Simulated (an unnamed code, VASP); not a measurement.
# HfTeO: VASP beside the unnamed code

Aim: how closely do two programs agree when they are given the same cell, functional and k mesh? The cell is invented: As first built, before any earlier steps moved the atoms (in the runner's words): it takes the HfTeSe structure with some of its atoms replaced by other elements, volume scaled by an estimate. It may not be a known or stable phase. The cell is taken from a series of VASP runs on this material, whose earlier steps may have relaxed, scaled or displaced it; both programs get it as it stands.

Program: the unnamed code. Level of theory: plane waves, with VASP 6.6.1 beside it; relaxation of cell and atoms at r2SCAN. Results are calculated unless marked as measured.

## Step 1: Starting point

Symmetry: P1, No. 1, triclinic system. Conventional cell: a = 3.572 Å, b = 3.572 Å, c = 5.491 Å, α = 89.79°, β = 89.91°, γ = 60.06°. Nearest to Hf lie 3 O at 2.13 to 2.14 Å and 3 Te at 2.87 to 2.88 Å. Nearest to Te lie 3 Hf at 2.87 to 2.88 Å. Nearest to O lie 3 Hf at 2.13 to 2.14 Å. As first built, before any earlier steps moved the atoms (in the runner's words): sites of the HfTeSe structure (space group 156) filled with other elements, volume scaled by an estimate. Farther neighbours and most contacts between anions are not listed.

## Step 2: unnamed code: relaxation of cell and atoms, r2SCAN

The unnamed code runs on its default PAW (the set named soft_2) files.

The relaxed volume is the usual yardstick between codes: its relative difference is about their pressure difference at one cell divided by the bulk modulus.

File input.yaml:

```yaml
crystal:
  lattice:
    - [3.5720064543, -0.002012545, 0.0048669963]
    - [-1.7876324741, 3.0962896556, -0.0024604354]
    - [0.0123905622, -0.0015624725, 5.4907433565]
  atoms:
    - { symbol: Hf, position: [0.0017767888, 0.0012332394, 0.9120264033] }
    - { symbol: Te, position: [0.666709584, 0.3365167491, 0.2768260065] }
    - { symbol: O, position: [0.3357796272, 0.6687960115, 0.8113795902] }
hamiltonian:
  xc: r2scan
  pseudopotentials: { kind: paw }
kpoints:
  mp_grid: { grid: [7, 7, 4] }
scf:
  occupations: { method: gaussian, width: 0.05 }
relax:
  f_tol: 0.01
  max_steps: 60
  cell: { stress_tol: 0.05 }
output:
  forces: true
  stress: true
  write_density: true
  write_potential: true
  elf: true
  volumetric_format: npy
```

On the command line:

```console
$ dft run input.yaml --threads 4 --pin off --max-ram 9216MiB --backend cpu --events-out ev --progress --plain --runs-dir out
```

Numbers of over 12 decimals in the logs are rounded to 6 here.

The program printed:

```text
Engine: dft, aarch64-unknown-linux-gnu
Pseudopotentials: kind: paw
Pseudopotential: Hf, paw, valence charge 26, recommended cutoff 500 eV (meta_gga), Hf.paw
Pseudopotential: Te, paw, valence charge 16, recommended cutoff 500 eV (meta_gga), Te.paw
Pseudopotential: O, paw, valence charge 6, recommended cutoff 500 eV (meta_gga), O.paw
Functional definition: r2SCAN
  parameter k0 = 0.174
  parameter k1 = 0.065
  parameter a1 = 4.9479
  exchange = r2scan_x(k0 = k0, k1 = k1, a1 = a1)
  correlation = r2scan_c
Crystal: 3 atoms, lattice volume = 60.707 Å³
Basis set: ecut = 500 eV, 1533 PW (Γ), exchange–correlation on 108×108×180 points (64 copies of the dense FFT grid, shifted against one another)
Bands: 29, of which v1, the nominal top of the filled ones, is band 24 counted from 1 (23 counted from 0)
Symmetry: 1 space group operations
Space group: P1 (ITA 1), of the structure as read, at distance tolerance 3.9e-5 Å
k-points: 99 of 196 (time reversal used)
Non-local potential: Hf, projectors of the file, l = 0: 3, l = 1: 2, l = 2: 2, l = 3: 3
Non-local potential: Te, projectors of the file, l = 0: 2, l = 1: 2, l = 2: 2, l = 3: 2
Non-local potential: O, projectors of the file, l = 0: 2, l = 1: 2, l = 2: 1
PAW form: soft (Blöchl's): semilocal exchange-correlation on the pseudo side does not see the compensation charge
PAW frozen core: Hf, regenerated for the run's functional (the file was generated under x = pbe(κ = 0.804, μ = 0.219515), c = pbe(β = 0.066725))
PAW frozen core: Te, regenerated for the run's functional (the file was generated under x = pbe(κ = 0.804, μ = 0.219515), c = pbe(β = 0.066725))
PAW frozen core: O, regenerated for the run's functional (the file was generated under x = pbe(κ = 0.804, μ = 0.219515), c = pbe(β = 0.066725))
PAW one-centre angular grid: Hf, 974 points (default); XC on 160 Gauss nodes
PAW one-centre angular grid: Te, 590 points (default); XC on 160 Gauss nodes
PAW one-centre angular grid: O, 302 points (default); XC on 160 Gauss nodes
Initial density: superposition of atomic densities (neutral atoms: chi_scale 0, normalization atom), corrected by the library's trained network
Initial wavefunctions: pseudopotential atomic-orbital guess
Functional: x = r2scan, c = r2scan; τ floored in thin density (d = 2e-4 eV/Å³)
SCF iter   1: F=—  HF=-23299.822366 eV  |F-HF|=—  |Δ(HF+E_count)|=         —  Δρ=9.16e-3  dr2=8.32e-2  dr2_τ=1.02e-1  ethr=1.77e-3  ⟨swp⟩=5.9  Hψ=11348  notcnv=0
preconditioner: auto → LDOS  [metal: Δε(μ)=0.005 eV  Ē_g=13.528 eV  σ=0.050 eV  W_gap=0.05  n_scr=22 (ndim 8)  ℏωp=26.1 eV  f_vac=0.033  D(μ)=1.03/eV (n_scr^D=2)  β→1.0]
SCF iter   2: F=—  HF=-23299.898686 eV  |F-HF|=—  |Δ(HF+E_count)|=   7.63e-2  Δρ=6.42e-3  dr2=1.78e-2  dr2_τ=2.59e-3  ethr=1.73e-4  ⟨swp⟩=2.4  Hψ=6503  notcnv=0  defer=95
SCF iter   3: F=—  HF=-23299.867147 eV  |F-HF|=—  |Δ(HF+E_count)|=   3.15e-2  Δρ=2.18e-3  dr2=2.75e-3  dr2_τ=9.37e-4  ethr=3.72e-5  ⟨swp⟩=2.0  Hψ=5555  notcnv=0  defer=95
SCF iter   4: F=—  HF=-23299.866661 eV  |F-HF|=—  |Δ(HF+E_count)|=   4.87e-4  Δρ=8.04e-4  dr2=5.77e-4  dr2_τ=4.15e-5  ethr=5.73e-6  ⟨swp⟩=2.0  Hψ=5152  notcnv=0  defer=95
SCF iter   5: F=—  HF=-23299.866664 eV  |F-HF|=—  |Δ(HF+E_count)|=   3.70e-6  Δρ=3.10e-4  dr2=6.91e-5  dr2_τ=7.16e-6  ethr=1.20e-6  ⟨swp⟩=2.0  Hψ=4311  notcnv=0  defer=95
SCF iter   6: F=—  HF=-23299.866660 eV  |F-HF|=—  |Δ(HF+E_count)|=   3.91e-6  Δρ=7.08e-5  dr2=2.56e-6  dr2_τ=2.62e-7  ethr=1.44e-7  ⟨swp⟩=2.0  Hψ=3502  notcnv=0  defer=95
SCF iter   7: F=—  HF=-23299.866662 eV  |F-HF|=—  |Δ(HF+E_count)|=   1.19e-6  Δρ=2.31e-5  dr2=2.81e-7  dr2_τ=3.44e-8  ethr=5.33e-9  ⟨swp⟩=2.0  Hψ=4492  notcnv=0  defer=95
SCF iter   8: F=-23299.866662 eV  HF=-23299.866662 eV  |F-HF|=2.53e-8  |Δ(HF+E_count)|=   1.32e-7  Δρ=7.29e-6  dr2=4.51e-8  dr2_τ=4.24e-9  ethr=2.08e-10  ⟨swp⟩=8.8  Hψ=19723  notcnv=0
SCF 1 converged in 8 iterations: F = -23299.866662 eV  dr2 = 4.51e-8
  Residual-converged pass: ⟨swp⟩=1.0  Hψ=3268  notcnv=0  max |occ|·‖R‖ = 7.1e-9 eV (tolerance 1.0e-8 eV)  dr2=4.51e-8  dr2_τ=4.24e-9  dr2_onsite=1.99e-9  max |Δocc| = 3.5e-11
  greatest PAW one-centre occupation: 0.998 electrons in one spin orbital (limit 2), on the Hf atom at site 0 (counted from 0), in its partial waves of l = 3
relax step   1: F+E_penalty+E_count = -23299.86666162 eV  Δ(F+E_penalty+E_count) = +0.000e0 eV  max|allowed force component| = 1.535e-1 eV/Å  Δτ_max = 0.0000 Å  P = +0.859 GPa  Ω = 60.707 Å³  (8 SCF iters, dr2 threshold 1.00e-7 eV, accepted)
[... from here on, the SCF cycles and remarks between the steps are left out ...]
relax step   2: F+E_penalty+E_count = -23299.86765393 eV  Δ(F+E_penalty+E_count) = -9.923e-4 eV  max|allowed force component| = 2.043e-1 eV/Å  Δτ_max = 0.0158 Å  P = -0.434 GPa  Ω = 61.180 Å³  energy of the carried Pulay correction = -9.904e-5 eV  (6 SCF iters, dr2 threshold 3.00e-7 eV, accepted)
relax step   3: F+E_penalty+E_count = -23299.86963120 eV  Δ(F+E_penalty+E_count) = -1.977e-3 eV  max|allowed force component| = 9.132e-2 eV/Å  Δτ_max = 0.0146 Å  P = -0.182 GPa  Ω = 61.458 Å³  energy of the carried Pulay correction = -1.571e-4 eV  (5 SCF iters, dr2 threshold 3.00e-7 eV, accepted)
relax step   4: F+E_penalty+E_count = -23299.87044214 eV  Δ(F+E_penalty+E_count) = -8.109e-4 eV  max|allowed force component| = 3.455e-2 eV/Å  Δτ_max = 0.0084 Å  P = +0.062 GPa  Ω = 61.637 Å³  energy of the carried Pulay correction = -1.943e-4 eV  (5 SCF iters, dr2 threshold 3.00e-7 eV, accepted)
relax step   5: F+E_penalty+E_count = -23299.87083098 eV  Δ(F+E_penalty+E_count) = -3.888e-4 eV  max|allowed force component| = 2.020e-2 eV/Å  Δτ_max = 0.0107 Å  P = +0.066 GPa  Ω = 62.057 Å³  energy of the carried Pulay correction = -2.810e-4 eV  (6 SCF iters, dr2 threshold 7.46e-8 eV, accepted)
relax step   6: F+E_penalty+E_count = -23299.87083282 eV  Δ(F+E_penalty+E_count) = -1.837e-6 eV  max|allowed force component| = 1.065e-2 eV/Å  Δτ_max = 0.0017 Å  P = -0.023 GPa  Ω = 62.178 Å³  energy of the carried Pulay correction = -3.061e-4 eV  (5 SCF iters, dr2 threshold 5.37e-8 eV, accepted)
relax step   7: F+E_penalty+E_count = -23299.87085134 eV  Δ(F+E_penalty+E_count) = -1.853e-5 eV  max|allowed force component| = 3.761e-4 eV/Å  Δτ_max = 0.0012 Å  P = +0.000 GPa  Ω = 62.142 Å³  energy of the carried Pulay correction = -2.986e-4 eV  (5 SCF iters, dr2 threshold 7.09e-9 eV, accepted)
relax step   8: F+E_penalty+E_count = -23299.87112705 eV  Δ(F+E_penalty+E_count) = -2.757e-4 eV  max|allowed force component| = 3.904e-4 eV/Å  Δτ_max = 0.0000 Å  P = -0.000 GPa  Ω = 62.142 Å³  stress off target by 4.99e-3 GPa  SCF on the basis re-selected at this cell (its energy is not comparable with the rows above)  (6 SCF iters)
basis re-selected at this cell: Δ(F+E_penalty+E_count) = -2.757e-4 eV, ΔP = -0.000 GPa vs the last step (what re-selecting the basis moved, of the pressure what is left beyond the Pulay correction that the steps carried, after the strain that the cell walked since its last selection, with what the two solves' SCF thresholds leave and, on support functions, any second-order correction that the steps lacked; it is no m [...]
SCF converged after 6 iterations
Free energy (F): -23299.871127 eV
Harris-Foulkes:  -23299.871127 eV  (|F-HF|=1.09e-11)
Internal energy: -23299.869740 eV  (E = F + TS)
E sigma→0 (E₀):  -23299.870434 eV
Entropy (-TS):   -0.001387 eV (-0.462 meV/atom)
Fermi energy:    13.989233 eV
--- Per-component energies (eV) ---
  E_band       = -373.289881
  E_kinetic    = 778.035607
  E_local      = -8345.547739  (includes V_loc(G=0)·N_el)
  E_nonlocal   = -1511.194749
  E_hartree    = 4095.702163
  E_xc         = -472.027050
  E_vxc        = -510.545886  (∫ρ·V_xc dr)
  E_paw        = -11797.001410  (= ΣΔE_a)
  E_vpaw       = 996.621699  (= ΣTr[D̂ρ^β])
  E_aug_tail   = 0.000982  (compensation charges beyond the density's cutoff)
  E_vtau       = 27.935890  (kinetic-family band-sum trace: ∫τ·v_τ [+ j·A + Jᵃ·Aᵃ] dr)
  E_ewald      = -6048.411981
  E_core_change = 0.574436  (= ΣΔE_core)
  E_smearing   = -0.001387  (= −TS)
  E_closure    = 0.000000  (closes the sum)
  Σ components = -23299.871127   (vs F -23299.871127, Δ=0.00e0)
--- Forces (eV/Å), atoms counted from 1 ---
  atom   1  Hf     0.00020539     0.00039046     0.00006667
  atom   2  Te    -0.00007979    -0.00031480    -0.00026820
  atom   3  O     -0.00012580    -0.00007547     0.00019563
  max |Σ_I F_I| component: 5.90e-6 eV/Å
--- Stress (GPa, compression-positive) ---
        0.001122       0.000071      -0.001369
        0.000071       0.002296      -0.002026
       -0.001369      -0.002024      -0.004126
  P = ⅓ Tr σ = -0.0002 GPa (-0.002 kbar)
--- Band table (eV; the first three rows and the last of 99) ---
  k-point 0: bands = [... 20 lower, 6.8521, 10.9366, 14.0727, 14.0794, 14.3618, 15.0251, 15.0281, 15.6910, ... 1 higher]
  k-point 1: bands = [... 20 lower, 7.2066, 9.9421, 13.9689, 13.9755, 14.8137, 15.0708, 15.0736, 16.6183, ... 1 higher]
  k-point 2: bands = [... 20 lower, 7.8820, 8.8296, 13.8780, 13.8847, 14.9708, 15.1026, 15.1053, 18.0330, ... 1 higher]
  k-point 98: bands = [... 20 lower, 7.6660, 9.2716, 10.5525, 11.4383, 14.4306, 15.4275, 16.1917, 17.4455, ... 1 higher]
--- Relaxed structure (7 steps of the walk, 7 accepted, 1 SCFs on fresh bases) ---
  F+E_penalty+E_count = -23299.87112705 eV   max|allowed force component| = 3.904e-4 eV/Å   (the final SCF, on the basis selected at the relaxed cell)
  cell:  # Å, volume = 62.1420 Å³
    - [3.574764, -0.000294528, -0.000974706]
    - [-1.787524, 3.096537, 0.00131286]
    - [0.00325249, -4.865197348959019e-5, 5.614122]
  atoms:
    - { symbol: Hf, position: [0.00133952, 0.00208134, 0.917366] }
    - { symbol: Te, position: [0.668075, 0.335563, 0.272471] }
    - { symbol: O, position: [0.334851, 0.668901, 0.810396] }
```

Run time: 66 s. Hardware: 4 threads of Arm Neoverse V2, shared host; peak memory 0.66 GiB; 4.3 min of CPU time.

(Part 1 of 2 ends here.)

[Lines on the potential files, build, host, timing and source positions are cut from VASP's logs without a mark.]

[Logs are printed without paths, hosts, clocks, repeated set-up lines and the standing remarks that a program may print on its own settings, such as how far it seeks lower states.]

[Hosts, paths, dates, database ids (printed as entryN), source tags and the programs' standing remarks are cut or masked in the printed files.]
